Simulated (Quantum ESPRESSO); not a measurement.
# TlSrBr3 (cubic perovskite type): gap and tunnelling decay against the lattice constant, part 3 of 4

Aim: the equilibrium lattice constant of TlSrBr3 (cubic perovskite type), and how gap and tunnelling decay along [001] change around it.

Quantum ESPRESSO 7.5; plane-wave DFT, PBE, GBRV ultrasoft pseudopotentials.

So far: The structure; Self-consistent run, a = 5.631 Å; Complex band structure, a = 5.631 Å.

The structure was built from a prototype and need not be the compound's stable phase.

## (4) SCF with pw.x, a = 5.811 Å

a1.scf.in

```
&control
  prefix = 'a1.scf'
  outdir = './out'
  pseudo_dir = './pseudo'
  calculation = 'scf'
  tprnfor = .true.
/
&system
  ibrav = 0
  nat = 5
  ntyp = 3
  ecutwfc = 40
  ecutrho = 200
  occupations = 'fixed'
  nbnd = 26
/
&electrons
  conv_thr = 1e-09
  mixing_beta = 0.6
  electron_maxstep = 120
/
ATOMIC_SPECIES
  Tl  204.3800  tl_pbe_v1.2.uspp.F.UPF
  Br  79.9040  br_pbe_v1.4.uspp.F.UPF
  Sr  87.6200  sr_pbe_v1.uspp.F.UPF
CELL_PARAMETERS angstrom
  5.81100000000000 0.00000000000000 0.00000000000000
  0.00000000000000 5.81100000000000 0.00000000000000
  0.00000000000000 0.00000000000000 5.81100000000000
ATOMIC_POSITIONS crystal
  Tl  0.000000000000 0.000000000000 0.000000000000
  Br  0.500000000000 0.500000000000 0.000000000000
  Sr  0.500000000000 0.500000000000 0.500000000000
  Br  0.500000000000 0.000000000000 0.500000000000
  Br  0.000000000000 0.500000000000 0.500000000000
K_POINTS automatic
  4 4 4 0 0 0
```

Launch:

```console
OMP_NUM_THREADS=1 mpirun -n 4 pw.x -nk 4 -in a1.scf.in > a1.scf.out
```

What it wrote:

```text
[banner, memory and clock lines left out]
Program PWSCF v.7.5 starts
[...]
Message from routine setup:
[...]
number of electrons       =        44.00
     number of Kohn-Sham states=           26
     kinetic-energy cutoff     =      40.0000  Ry
     charge density cutoff     =     200.0000  Ry
[...]
number of k points=    10
[...]
Dense  grid:    63077 G-vectors     FFT dimensions: (  50,  50,  50)
[...]
negative rho (up, down):  1.158E-01 0.000E+00
     Starting wfcs are   34 randomized atomic wfcs
[...]
negative rho (up, down):  1.167E-01 0.000E+00
[...]
estimated scf accuracy    <       0.23543436 Ry
[...]
negative rho (up, down):  1.173E-01 0.000E+00
[...]
estimated scf accuracy    <       0.02098931 Ry
[...]
negative rho (up, down):  1.176E-01 0.000E+00
[...]
estimated scf accuracy    <       0.00185304 Ry
[...]
negative rho (up, down):  1.174E-01 0.000E+00
[...]
estimated scf accuracy    <       0.00025865 Ry
[...]
negative rho (up, down):  1.172E-01 0.000E+00
[...]
estimated scf accuracy    <       0.00002492 Ry
[...]
negative rho (up, down):  1.172E-01 0.000E+00
[...]
estimated scf accuracy    <       0.00001759 Ry
[...]
negative rho (up, down):  1.172E-01 0.000E+00
[...]
estimated scf accuracy    <       0.00000017 Ry
[...]
negative rho (up, down):  1.172E-01 0.000E+00
[...]
estimated scf accuracy    <       0.00000013 Ry
[...]
negative rho (up, down):  1.172E-01 0.000E+00
[...]
highest occupied, lowest unoccupied level (ev):     2.0582    5.2530
!    total energy              =    -356.21026032 Ry
     estimated scf accuracy    <          4.0E-10 Ry
[...]
one-electron contribution =     -82.79182575 Ry
     hartree contribution      =      60.14773417 Ry
     xc contribution           =    -158.86495042 Ry
     ewald contribution        =    -174.70121832 Ry
     convergence has been achieved in   9 iterations
     negative rho (up, down):  1.172E-01 0.000E+00
[...]
Total force =     0.000000     Total SCF correction =     0.000000
[...]
```

Elapsed: 11 s, on 4 MPI ranks of Intel Xeon Platinum 8375C at 2.90GHz (Ice Lake), shared host; peak memory 0.55 GiB.

Read from the output:

- free energy: -4846.4875 eV
- valence top, on the run's zero: 2.058 eV
- conduction bottom, on the run's zero: 5.253 eV
- gap by band count: 3.195 eV

## (5) Complex bands with pwcond.x, a = 5.811 Å

a1.cbs.in

```
&inputcond
  outdir = './out'
  prefixl = 'a1.scf'
  band_file = 'a1.cbs'
  ikind = 0
  ewind = 4.0
  epsproj = 1e-05
  nz1 = 7
  energy0 = 5.98
  denergy = -0.23
/
3
  0.00000000 0.00000000 1.00000000
  0.50000000 0.00000000 1.00000000
  0.50000000 0.50000000 1.00000000
31
```

Launch:

```console
OMP_NUM_THREADS=1 mpirun -n 4 pwcond.x -in a1.cbs.in > a1.cbs.out
```

What it wrote:

```text
[banner, memory and clock lines left out]
Program PWCOND v.7.5 starts
[citation notice left out]

[...]
./out/a1.scf.save/

[...]
negative rho (up, down):  1.172E-01 0.000E+00
     Reading collected, re-writing distributed wavefunctions

===== INPUT FILE containing the left lead =====

     GEOMETRY:

     lattice parameter (alat)  =      10.9812  a.u.
     the volume                =    1324.1867 (a.u.)^3
     the cross section         =     120.5867 (a.u.)^2
     l of the unit cell        =       1.0000 (alat)
[...]
---  ie =         30  ik =          3
 Nchannels of the left tip =            2
 Right moving states:
   k1(2pi/a)   k2(2pi/a)   E-Ef (eV)
   0.0648644  -0.0000000  -0.6900000
   0.0648644  -0.0000000  -0.6900000
 Left moving states:
   k1(2pi/a)   k2(2pi/a)   E-Ef (eV)
  -0.0648644  -0.0000000  -0.6900000
  -0.0648644  -0.0000000  -0.6900000

---  E-Ef =   -0.9200000  k =    0.5000000   0.5000000
---  ie =         31  ik =          3
 Nchannels of the left tip =            1
 Right moving states:
   k1(2pi/a)   k2(2pi/a)   E-Ef (eV)
  -0.1080624   0.0000000  -0.9200000
 Left moving states:
   k1(2pi/a)   k2(2pi/a)   E-Ef (eV)
   0.1080624   0.0000000  -0.9200000

[...]
```

It took 11 min on 4 MPI ranks; peak memory 0.52 GiB; 45 min of CPU time.

This step gave:

| Item | Value |
| --- | --- |
| peak of the smallest κ at the zone centre | 0.318 Å⁻¹ |
| peak of the smallest κ at (1/2, 0) | 0.309 Å⁻¹ |
| peak of the smallest κ at (1/2, 1/2) | 0.36 Å⁻¹ |

K across = (0, 0) in the cell's reciprocal vectors; values within 0.0025 1/Å of each other count once, columns are sorted by size at each energy, a dash where no further value was kept. Table of Im kz of the slowest decaying states by energy, zero at the highest filled level of the SCF mesh:

| energy (eV) | decay 1 (Å⁻¹) | decay 2 (Å⁻¹) | decay 3 (Å⁻¹) |
| --- | --- | --- | --- |
| -0.92 | 0.036 | 0.203 | 0.472 |
| -0.69 | 0.134 | 0.269 | 0.637 |
| -0.46 | 0.23 | 0.239 | 0.28 |
| -0.23 | 0.08 | 0.17 | 0.315 |
| 0.00 | 0.169 | 0.307 | 0.354 |
| 0.23 | 0.213 | 0.368 | 0.376 |
| 0.46 | 0.242 | 0.388 | 0.407 |
| 0.69 | 0.263 | 0.393 | 0.434 |
| 0.92 | 0.279 | 0.392 | 0.453 |
| 1.15 | 0.292 | 0.387 | 0.465 |
| 1.38 | 0.301 | 0.377 | 0.473 |
| 1.61 | 0.309 | 0.363 | 0.477 |
| 1.84 | 0.314 | 0.345 | 0.478 |
| 2.07 | 0.318 | 0.322 | 0.477 |
| 2.30 | 0.294 | 0.321 | 0.473 |
| 2.53 | 0.259 | 0.322 | 0.466 |
| 2.76 | 0.213 | 0.322 | 0.458 |
| 2.99 | 0.149 | 0.321 | 0.447 |
| 3.22 | 0.319 | 0.435 | 0.486 |
| 3.45 | 0.315 | 0.421 | 0.443 |
| 3.68 | 0.311 | 0.388 | 0.405 |
| 3.91 | 0.305 | 0.312 | 0.387 |
| 4.14 | 0.187 | 0.299 | 0.368 |
| 4.37 | 0.291 | 0.349 | 0.51 |
| 4.60 | 0.283 | 0.335 | 0.492 |
| 4.83 | 0.07 | 0.124 | 0.273 |
| 5.06 | 0.102 | 0.13 | 0.262 |
| 5.29 | 0.05 | 0.114 | 0.18 |
| 5.52 | 0.111 | 0.236 | 0.251 |
| 5.75 | 0.093 | 0.221 | 0.369 |
| 5.98 | 0.037 | 0.204 | 0.334 |

## (6) SCF with pw.x, a = 5.991 Å

a2.scf.in, as its differences from the input of step 4:

```diff
@@ -1,3 +1,3 @@
 &control
-  prefix = 'a1.scf'
+  prefix = 'a2.scf'
   outdir = './out'
@@ -26,5 +26,5 @@
 CELL_PARAMETERS angstrom
-  5.81100000000000 0.00000000000000 0.00000000000000
-  0.00000000000000 5.81100000000000 0.00000000000000
-  0.00000000000000 0.00000000000000 5.81100000000000
+  5.99100000000000 0.00000000000000 0.00000000000000
+  0.00000000000000 5.99100000000000 0.00000000000000
+  0.00000000000000 0.00000000000000 5.99100000000000
 ATOMIC_POSITIONS crystal
```

Launch:

```console
OMP_NUM_THREADS=1 mpirun -n 4 pw.x -nk 4 -in a2.scf.in > a2.scf.out
```

What it wrote:

```text
[banner, memory and clock lines left out]
Program PWSCF v.7.5 starts
[...]
Message from routine setup:
[...]
number of electrons       =        44.00
     number of Kohn-Sham states=           26
     kinetic-energy cutoff     =      40.0000  Ry
     charge density cutoff     =     200.0000  Ry
[...]
number of k points=    10
[...]
Dense  grid:    69239 G-vectors     FFT dimensions: (  54,  54,  54)
[...]
negative rho (up, down):  1.137E-01 0.000E+00
     Starting wfcs are   34 randomized atomic wfcs
[...]
negative rho (up, down):  1.145E-01 0.000E+00
[...]
estimated scf accuracy    <       0.25560976 Ry
[...]
negative rho (up, down):  1.150E-01 0.000E+00
[...]
estimated scf accuracy    <       0.02510145 Ry
[...]
negative rho (up, down):  1.153E-01 0.000E+00
[...]
estimated scf accuracy    <       0.00216639 Ry
[...]
negative rho (up, down):  1.151E-01 0.000E+00
[...]
estimated scf accuracy    <       0.00024450 Ry
[...]
negative rho (up, down):  1.148E-01 0.000E+00
[...]
estimated scf accuracy    <       0.00002204 Ry
[...]
negative rho (up, down):  1.148E-01 0.000E+00
[...]
estimated scf accuracy    <       0.00001419 Ry
[...]
negative rho (up, down):  1.148E-01 0.000E+00
[...]
estimated scf accuracy    <       0.00000034 Ry
[...]
negative rho (up, down):  1.148E-01 0.000E+00
[...]
estimated scf accuracy    <       0.00000015 Ry
[...]
negative rho (up, down):  1.148E-01 0.000E+00
[...]
highest occupied, lowest unoccupied level (ev):     1.3850    4.5121
!    total energy              =    -356.21557484 Ry
     estimated scf accuracy    <          8.2E-10 Ry
[...]
one-electron contribution =     -91.04066676 Ry
     hartree contribution      =      63.03024592 Ry
     xc contribution           =    -158.75284559 Ry
     ewald contribution        =    -169.45230841 Ry
     convergence has been achieved in   9 iterations
     negative rho (up, down):  1.148E-01 0.000E+00
[...]
Total force =     0.000000     Total SCF correction =     0.000000
[...]
```

Run time: 14 s. Hardware: 4 MPI ranks; peak memory 0.44 GiB.

This step gave:

- free energy: -4846.5598 eV
- valence top, on the run's zero: 1.385 eV
- conduction bottom, on the run's zero: 4.512 eV
- gap by band count: 3.127 eV

The run needed 9 iterations to bring the estimated error under 1e-09 Ry.

## (7) Complex band structure, a = 5.991 Å

a2.cbs.in, as its differences from the input of step 5:

```diff
@@ -2,4 +2,4 @@
   outdir = './out'
-  prefixl = 'a1.scf'
-  band_file = 'a1.cbs'
+  prefixl = 'a2.scf'
+  band_file = 'a2.cbs'
   ikind = 0
```

Launch:

```console
OMP_NUM_THREADS=1 mpirun -n 4 pwcond.x -in a2.cbs.in > a2.cbs.out
```

What it wrote:

```text
[banner, memory and clock lines left out]
Program PWCOND v.7.5 starts
[citation notice left out]

[...]
./out/a2.scf.save/

[...]
negative rho (up, down):  1.148E-01 0.000E+00
     Reading collected, re-writing distributed wavefunctions

===== INPUT FILE containing the left lead =====

     GEOMETRY:

     lattice parameter (alat)  =      11.3213  a.u.
     the volume                =    1451.0907 (a.u.)^3
     the cross section         =     128.1729 (a.u.)^2
     l of the unit cell        =       1.0000 (alat)
[...]
0.0090990  -0.0000000  -0.6900000
   0.0090990  -0.0000000  -0.6900000
 Left moving states:
   k1(2pi/a)   k2(2pi/a)   E-Ef (eV)
  -0.0090990  -0.0000000  -0.6900000
  -0.0090990  -0.0000000  -0.6900000

---  E-Ef =   -0.9200000  k =    0.5000000   0.5000000
---  ie =         31  ik =          3
 Nchannels of the left tip =            3
 Right moving states:
   k1(2pi/a)   k2(2pi/a)   E-Ef (eV)
  -0.0762376   0.0000000  -0.9200000
  -0.0762376   0.0000000  -0.9200000
  -0.1034337   0.0000000  -0.9200000
 Left moving states:
   k1(2pi/a)   k2(2pi/a)   E-Ef (eV)
   0.0762376   0.0000000  -0.9200000
   0.0762376   0.0000000  -0.9200000
   0.1034337   0.0000000  -0.9200000

[...]
```

Wall time 13 min (4 MPI ranks); peak memory 0.53 GiB.

This step gave:

* peak of the smallest κ at the zone centre: 0.325 Å⁻¹
* peak of the smallest κ at (1/2, 0): 0.319 Å⁻¹
* peak of the smallest κ at (1/2, 1/2): 0.369 Å⁻¹

K across = (0, 0) in the cell's reciprocal vectors; values within 0.0025 1/Å of each other count once, columns are sorted by size at each energy, a dash where no further value was kept. Im kz of the slowest decaying states against energy, zero at the highest filled level of the SCF mesh:

| energy (eV) | decay 1 (Å⁻¹) | decay 2 (Å⁻¹) | decay 3 (Å⁻¹) |
| --- | --- | --- | --- |
| -0.92 | 0.128 | 0.238 | 0.539 |
| -0.69 | 0.189 | 0.401 | 0.664 |
| -0.46 | 0.263 | 0.436 | 0.928 |
| -0.23 | 0.099 | 0.188 | 0.347 |
| 0.00 | 0.186 | 0.318 | 0.385 |
| 0.23 | 0.229 | 0.381 | 0.405 |
| 0.46 | 0.257 | 0.415 | 0.422 |
| 0.69 | 0.277 | 0.418 | 0.45 |
| 0.92 | 0.292 | 0.415 | 0.47 |
| 1.15 | 0.303 | 0.407 | 0.483 |
| 1.38 | 0.312 | 0.395 | 0.491 |
| 1.61 | 0.318 | 0.378 | 0.496 |
| 1.84 | 0.322 | 0.357 | 0.497 |
| 2.07 | 0.325 | 0.331 | 0.496 |
| 2.30 | 0.3 | 0.326 | 0.492 |
| 2.76 | 0.208 | 0.324 | 0.477 |
| 2.99 | 0.13 | 0.321 | 0.467 |
| 3.22 | 0.317 | 0.455 | 0.468 |
| 3.45 | 0.312 | 0.414 | 0.441 |
| 3.68 | 0.305 | 0.342 | 0.426 |
| 3.91 | 0.225 | 0.298 | 0.41 |
| 4.14 | 0.289 | 0.395 | 0.533 |
| 4.37 | 0.28 | 0.384 | 0.516 |
| 4.60 | 0.083 | 0.173 | 0.269 |
| 4.83 | 0.106 | 0.189 | 0.258 |
| 5.06 | 0.106 | 0.156 | 0.247 |
| 5.29 | 0.07 | 0.085 | 0.229 |
| 5.52 | 0.224 | 0.249 | 0.399 |
| 5.75 | 0.211 | 0.367 | 0.399 |
| 5.98 | 0.194 | 0.33 | 0.374 |

K across = (1/2, 0) in the cell's reciprocal vectors; values within 0.0025 1/Å of each other count once, columns are sorted by size at each energy, a dash where no further value was kept. Im kz of the slowest decaying states against energy, zero at the highest filled level of the SCF mesh:

| energy (eV) | decay 1 (Å⁻¹) | decay 2 (Å⁻¹) | decay 3 (Å⁻¹) |
| --- | --- | --- | --- |
| -0.92 | 0.212 | 0.222 | 0.431 |
| -0.69 | 0.062 | 0.079 | 0.31 |
| -0.46 | 0.227 | 0.37 | 0.445 |
| -0.23 | 0.115 | 0.176 | 0.372 |
| 0.00 | 0.033 | 0.199 | 0.312 |
| 0.23 | 0.241 | 0.273 | 0.382 |
| 0.46 | 0.268 | 0.379 | 0.425 |
| 0.69 | 0.287 | 0.455 | 0.462 |
| 0.92 | 0.301 | 0.464 | 0.475 |
| 1.15 | 0.31 | 0.459 | 0.489 |
| 1.38 | 0.316 | 0.451 | 0.497 |
| 1.61 | 0.319 | 0.439 | 0.502 |
| 1.84 | 0.318 | 0.426 | 0.503 |
| 2.07 | 0.312 | 0.41 | 0.501 |
| 2.30 | 0.298 | 0.394 | 0.496 |
| 2.76 | 0.228 | 0.369 | 0.462 |
| 2.99 | 0.149 | 0.36 | 0.419 |
| 3.22 | 0.352 | 0.363 | 0.454 |
| 3.45 | 0.283 | 0.345 | 0.417 |
| 3.68 | 0.12 | 0.229 | 0.337 |
| 3.91 | 0.137 | 0.328 | 0.398 |
| 4.14 | 0.156 | 0.215 | 0.319 |
| 4.37 | 0.257 | 0.261 | 0.275 |
| 4.60 | 0.291 | 0.297 | 0.311 |
| 4.83 | 0.27 | 0.284 | 0.312 |
| 5.06 | 0.217 | 0.27 | 0.327 |
| 5.29 | 0.14 | 0.254 | 0.336 |
| 5.52 | 0.235 | 0.338 | 0.464 |
| 5.75 | 0.213 | 0.334 | 0.459 |
| 5.98 | 0.186 | 0.326 | 0.42 |

K across = (1/2, 1/2) in the cell's reciprocal vectors; values within 0.0025 1/Å of each other count once, columns are sorted by size at each energy, a dash where no further value was kept. Im kz of the slowest decaying states against energy, zero at the highest filled level of the SCF mesh:

| energy (eV) | decay 1 (Å⁻¹) | decay 2 (Å⁻¹) | decay 3 (Å⁻¹) |
| --- | --- | --- | --- |
| -0.92 | 0.215 | 0.89 | 0.931 |
| -0.69 | 0.156 | 0.296 | 0.911 |
| -0.46 | 0.223 | 0.344 | 0.879 |
| -0.23 | 0.263 | 0.377 | 0.843 |
| 0.00 | 0.02 | 0.105 | 0.29 |
| 0.23 | 0.278 | 0.311 | 0.417 |
| 0.46 | 0.326 | 0.408 | 0.428 |
| 0.69 | 0.339 | 0.436 | 0.564 |
| 0.92 | 0.348 | 0.439 | 0.573 |
| 1.15 | 0.355 | 0.44 | 0.577 |
| 1.38 | 0.361 | 0.438 | 0.576 |
| 1.61 | 0.365 | 0.432 | 0.572 |
| 1.84 | 0.367 | 0.424 | 0.565 |
| 2.07 | 0.369 | 0.413 | 0.555 |
| 2.30 | 0.369 | 0.397 | 0.542 |
| 2.53 | 0.367 | 0.378 | 0.526 |
| 2.76 | 0.353 | 0.365 | 0.506 |
| 2.99 | 0.321 | 0.362 | 0.482 |
| 3.22 | 0.278 | 0.358 | 0.452 |
| 3.45 | 0.216 | 0.333 | 0.353 |
| 3.68 | 0.09 | 0.179 | 0.347 |
| 3.91 | 0.34 | 0.522 | 0.741 |
| 4.14 | 0.331 | 0.521 | 0.718 |
| 4.37 | 0.108 | 0.122 | 0.322 |
| 4.60 | 0.189 | 0.224 | 0.311 |
| 4.83 | 0.227 | 0.279 | 0.299 |
| 5.06 | 0.247 | 0.285 | 0.317 |
| 5.29 | 0.258 | 0.269 | 0.344 |
| 5.52 | 0.251 | 0.261 | 0.363 |
| 5.75 | 0.23 | 0.259 | 0.373 |
| 5.98 | 0.204 | 0.251 | 0.325 |

## (8) SCF with pw.x, a = 6.17 Å

a3.scf.in, as its differences from the input of step 6:

```diff
@@ -1,3 +1,3 @@
 &control
-  prefix = 'a2.scf'
+  prefix = 'a3.scf'
   outdir = './out'
@@ -26,5 +26,5 @@
 CELL_PARAMETERS angstrom
-  5.99100000000000 0.00000000000000 0.00000000000000
-  0.00000000000000 5.99100000000000 0.00000000000000
-  0.00000000000000 0.00000000000000 5.99100000000000
+  6.17000000000000 0.00000000000000 0.00000000000000
+  0.00000000000000 6.17000000000000 0.00000000000000
+  0.00000000000000 0.00000000000000 6.17000000000000
 ATOMIC_POSITIONS crystal
```

Launch:

```console
OMP_NUM_THREADS=1 mpirun -n 4 pw.x -nk 4 -in a3.scf.in > a3.scf.out
```

What it wrote:

```text
[banner, memory and clock lines left out]
Program PWSCF v.7.5 starts
[...]
Message from routine setup:
[...]
number of electrons       =        44.00
     number of Kohn-Sham states=           26
     kinetic-energy cutoff     =      40.0000  Ry
     charge density cutoff     =     200.0000  Ry
[...]
number of k points=    10
[...]
Dense  grid:    75445 G-vectors     FFT dimensions: (  54,  54,  54)
[...]
negative rho (up, down):  1.148E-01 0.000E+00
     Starting wfcs are   34 randomized atomic wfcs
[...]
negative rho (up, down):  1.154E-01 0.000E+00
[...]
estimated scf accuracy    <       0.27924266 Ry
[...]
negative rho (up, down):  1.160E-01 0.000E+00
[...]
estimated scf accuracy    <       0.02941788 Ry
[...]
negative rho (up, down):  1.165E-01 0.000E+00
[...]
estimated scf accuracy    <       0.00254067 Ry
[...]
negative rho (up, down):  1.163E-01 0.000E+00
[...]
estimated scf accuracy    <       0.00026070 Ry
[...]
negative rho (up, down):  1.160E-01 0.000E+00
[...]
estimated scf accuracy    <       0.00001926 Ry
[...]
negative rho (up, down):  1.160E-01 0.000E+00
[...]
estimated scf accuracy    <       0.00001187 Ry
[...]
negative rho (up, down):  1.160E-01 0.000E+00
[...]
estimated scf accuracy    <       0.00000060 Ry
[...]
negative rho (up, down):  1.160E-01 0.000E+00
[...]
estimated scf accuracy    <       0.00000020 Ry
[...]
negative rho (up, down):  1.160E-01 0.000E+00
[...]
estimated scf accuracy    <          2.2E-09 Ry
[...]
negative rho (up, down):  1.160E-01 0.000E+00
[...]
highest occupied, lowest unoccupied level (ev):     0.8046    3.8485
!    total energy              =    -356.20768342 Ry
     estimated scf accuracy    <          2.2E-10 Ry
[...]
one-electron contribution =     -98.84030243 Ry
     hartree contribution      =      65.82898654 Ry
     xc contribution           =    -158.66009854 Ry
     ewald contribution        =    -164.53626899 Ry
     convergence has been achieved in  10 iterations
     negative rho (up, down):  1.160E-01 0.000E+00
[...]
Total force =     0.000000     Total SCF correction =     0.000000
[...]
```

Wall time 18 s (4 MPI ranks); peak memory 0.6 GiB; 73 s of CPU time.

This step gave:

```
free energy                          : -4846.4524 eV
valence top, on the run's zero       : 0.8046 eV
conduction bottom, on the run's zero : 3.848 eV
gap by band count                    : 3.044 eV
```

## (9) Complex bands with pwcond.x, a = 6.17 Å

a3.cbs.in, as its differences from the input of step 7:

```diff
@@ -2,4 +2,4 @@
   outdir = './out'
-  prefixl = 'a2.scf'
-  band_file = 'a2.cbs'
+  prefixl = 'a3.scf'
+  band_file = 'a3.cbs'
   ikind = 0
```

Launch:

```console
OMP_NUM_THREADS=1 mpirun -n 4 pwcond.x -in a3.cbs.in > a3.cbs.out
```

What it wrote:

```text
[banner, memory and clock lines left out]
Program PWCOND v.7.5 starts
[citation notice left out]

[...]
./out/a3.scf.save/

[...]
negative rho (up, down):  1.160E-01 0.000E+00
     Reading collected, re-writing distributed wavefunctions

===== INPUT FILE containing the left lead =====

     GEOMETRY:

     lattice parameter (alat)  =      11.6596  a.u.
     the volume                =    1585.0833 (a.u.)^3
     the cross section         =     135.9465 (a.u.)^2
     l of the unit cell        =       1.0000 (alat)
[...]
-0.0292977   0.0000000  -0.6900000
  -0.0292977   0.0000000  -0.6900000
 Left moving states:
   k1(2pi/a)   k2(2pi/a)   E-Ef (eV)
   0.0292977   0.0000000  -0.6900000
   0.0292977   0.0000000  -0.6900000

---  E-Ef =   -0.9200000  k =    0.5000000   0.5000000
---  ie =         31  ik =          3
 Nchannels of the left tip =            3
 Right moving states:
   k1(2pi/a)   k2(2pi/a)   E-Ef (eV)
  -0.1157822   0.0000000  -0.9200000
  -0.1542481   0.0000000  -0.9200000
  -0.1542481   0.0000000  -0.9200000
 Left moving states:
   k1(2pi/a)   k2(2pi/a)   E-Ef (eV)
   0.1157821   0.0000000  -0.9200000
   0.1542481   0.0000000  -0.9200000
   0.1542481   0.0000000  -0.9200000

[...]
```

Wall time 17 min (4 MPI ranks); peak memory 0.59 GiB; 68 min of CPU time.

Numbers from this step:

```
peak of the smallest κ at the zone centre : 0.328 Å⁻¹
peak of the smallest κ at (1/2, 0)        : 0.327 Å⁻¹
peak of the smallest κ at (1/2, 1/2)      : 0.376 Å⁻¹
```

K across = (0, 0) in the cell's reciprocal vectors; values within 0.0025 1/Å of each other count once, columns are sorted by size at each energy, a dash where no further value was kept. The Im kz of the slowest decaying states by energy, zero at the highest filled level of the SCF mesh:

| energy (eV) | decay 1 (Å⁻¹) | decay 2 (Å⁻¹) | decay 3 (Å⁻¹) |
| --- | --- | --- | --- |
| -0.92 | 0.154 | 0.271 | 0.589 |
| -0.69 | 0.11 | 0.237 | 0.479 |
| -0.46 | 0.19 | 0.275 | 0.503 |
| -0.23 | 0.106 | 0.185 | 0.366 |
| 0.00 | 0.198 | 0.324 | 0.412 |
| 0.23 | 0.241 | 0.393 | 0.431 |
| 0.46 | 0.269 | 0.436 | 0.44 |
| 0.69 | 0.288 | 0.44 | 0.466 |
| 0.92 | 0.302 | 0.435 | 0.486 |
| 1.15 | 0.312 | 0.424 | 0.5 |
| 1.38 | 0.319 | 0.41 | 0.508 |
| 1.61 | 0.324 | 0.39 | 0.513 |
| 1.84 | 0.327 | 0.366 | 0.514 |
| 2.07 | 0.328 | 0.337 | 0.513 |
| 2.30 | 0.301 | 0.327 | 0.509 |
| 2.53 | 0.255 | 0.325 | 0.502 |
| 2.76 | 0.194 | 0.322 | 0.494 |
| 2.99 | 0.086 | 0.317 | 0.484 |
| 3.22 | 0.311 | 0.44 | 0.472 |
| 3.45 | 0.304 | 0.37 | 0.459 |
| 3.68 | 0.26 | 0.296 | 0.445 |
| 3.91 | 0.286 | 0.432 | 0.554 |
| 4.14 | 0.02 | 0.047 | 0.276 |
| 4.37 | 0.091 | 0.213 | 0.266 |
| 4.60 | 0.103 | 0.234 | 0.256 |
| 4.83 | 0.087 | 0.213 | 0.247 |
| 5.06 | 0.165 | 0.239 | 0.453 |
| 5.29 | 0.058 | 0.185 | 0.23 |
| 5.52 | 0.218 | 0.294 | 0.395 |
| 5.75 | 0.202 | 0.359 | 0.393 |
| 5.98 | 0.179 | 0.316 | 0.35 |

(Part 3 of 4 ends here.)

[Logs are printed without paths, hosts, clocks, repeated set-up lines and the standing remarks that a program may print on its own settings, such as how far it seeks lower states.]

[Hosts, paths, dates, database ids (printed as entryN), source tags and the programs' standing remarks are cut or masked in the printed files.]

[Maps of the electrostatic potential energy from the unnamed code leave out the sawtooth potential of an applied field or a dipole correction, so their vacuum need not be flat; planar profiles and work functions include it.]
